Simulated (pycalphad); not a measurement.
Computed with pycalphad from the COST 507 light-alloy database (1999), at 1 atm. The data set is of 1999 and partly superseded. Phase fractions are per mole of atoms.

Question: Compare equilibrium and Scheil-Gulliver solidification of Zn-58.1Al (at.%).

Answer: Both start at the liquidus, 807 K. In full equilibrium the last liquid goes at 715 K (range 92 K), and at 700 K the alloy holds fcc. With no diffusion in the solid (Scheil-Gulliver, steps of 2 K) the liquid lasts to an invariant point at 654 K (range 153 K), where the last 0.22 of it freezes; the solid then holds fcc 0.84, hcp (Zn) 0.16.

```
last step ahead of the change, T (K)  liquid left there  liquid composition there (at.%)  solids forming below it
------------------------------------  -----------------  -------------------------------  -----------------------
807                                                1.00                          58.1 Al                      fcc
654                                                0.22                          11.6 Al           fcc + hcp (Zn)
```
Solids once formed stay as they are in this model, so peritectic reactions do not proceed; the changes are located to one step.
